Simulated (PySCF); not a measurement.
Gas-phase reaction: BH2F + BF3 = 2 BH + 2 F2

Method: PySCF energies plus ideal-gas RRHO corrections (1 bar). † marks an energy on the PBE0/def2-TZVP geometry and frequencies; other levels use their own. CCSD(T) freezes the core. 6-31G* has spherical d functions here. All species are closed-shell singlets. B3LYP is the form with VWN-RPA correlation. BH2F: computed as isolated molecules; such fragments, hydroxides, amides, oligomers or adducts are transient or little studied in the gas. CCSD(T) isn't extrapolated to the basis-set limit; its ΔH°(298 K) is 2324.4 kJ in def2-SVP and 2304.4 kJ in def2-TZVPP. The harmonic model lacks anharmonicity and excited electronic states, which grow with temperature; levels with a mode under 35 cm⁻¹ are left out.

ΔH° and ΔS° at 298 K: B3LYP/def2-TZVP† 2337 kJ, 270 J/K; CCSD(T)/def2-SVP† 2324 kJ, 270 J/K; HF/6-31G* 2396 kJ, 271 J/K; M06-2X/def2-TZVP† 2407 kJ, 270 J/K; PBE/def2-TZVP† 2309 kJ, 270 J/K; PBE0/def2-TZVP 2373 kJ, 270 J/K.

**Question.** With the heat capacities included, give log10 K (1 bar) at 600, 800, 1600, 2000, 2500 K from B3LYP/def2-TZVP†, CCSD(T)/def2-SVP†, HF/6-31G*, M06-2X/def2-TZVP†, PBE/def2-TZVP†, PBE0/def2-TZVP.

**Answer.** 
```tsv
T (K)	B3LYP/def2-TZVP†	CCSD(T)/def2-SVP†	HF/6-31G*	M06-2X/def2-TZVP†	PBE/def2-TZVP†	PBE0/def2-TZVP
600	-189.1	-188.0	-194.2	-195.2	-186.7	-192.2
800	-138.1	-137.3	-141.9	-142.7	-136.3	-140.4
1600	-61.7	-61.2	-63.5	-63.9	-60.7	-62.8
2000	-46.4	-46.1	-47.8	-48.2	-45.7	-47.3
2500	-34.2	-34.0	-35.3	-35.7	-33.6	-35.0
```
